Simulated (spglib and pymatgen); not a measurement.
BaGa3Sn: a form to analyse

BaGa$_{3}$Sn: tetragonal, a = 4.8921 Å, b = 4.8921 Å, c = 10.7876 Å, α = 90.00°, β = 90.00°, γ = 90.00°.

Problem. Give the spacings of the planes (3 -1 0) and (133) and the angle between them.

Solution. d(3 -1 0) = 1.547 Å, d(133) = 1.421 Å, angle between normals 90.0°; both lie in the zone [-3 -9 10].

Problem. Compute d for (021) and (310) and their interplanar angle.

Solution. d(021) = 2.385 Å, d(310) = 1.547 Å, angle between normals 72.0°; both lie in the zone [-1 3 -6].

Problem. Give the spacings of the planes (-2 3 -1) and (010) and the angle between them.

Solution. d(-2 3 -1) = 1.346 Å, d(010) = 4.892 Å, angle between normals 34.4°; both lie in the zone [1 0 -2].

Coordinates from mp-1227967 of the Materials Project (computed, not measured). Worked out with spglib and pymatgen to 0.01 Å.
